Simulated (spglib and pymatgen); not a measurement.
HoAgTe₂ in P-42₁m

Space group P-42₁m (No. 113); a = b = 7.129 Å, c = 4.642 Å, α = β = γ = 90.00°

| atom | site | symmetry | x | y | z |
|---|---|---|---|---|---|
| Ho | 2c | 2.mm | 0.0000 | 0.5000 | 0.2027 |
| Ag | 2a | -4.. | 0.0000 | 0.0000 | 0.0000 |
| Te | 4e | ..m | 0.2981 | 0.2019 | 0.2841 |

Problem. Do the factor-group analysis of the Γ-point phonons.

Solution. Point group -42m, 8 atoms in the primitive cell, 24 modes. Γ = 3A1 + A2 + 2B1 + 4B2 + 7E. Acoustic: B2 + E. IR active: 3B2 + 6E. Raman active: 3A1 + 2B1 + 3B2 + 6E. Silent: A2. (Labels as in phonopy's character tables, standard setting.)

Structure: Materials Project mp-12904, relaxed with DFT. Analysis: spglib and pymatgen, 0.01 Å.
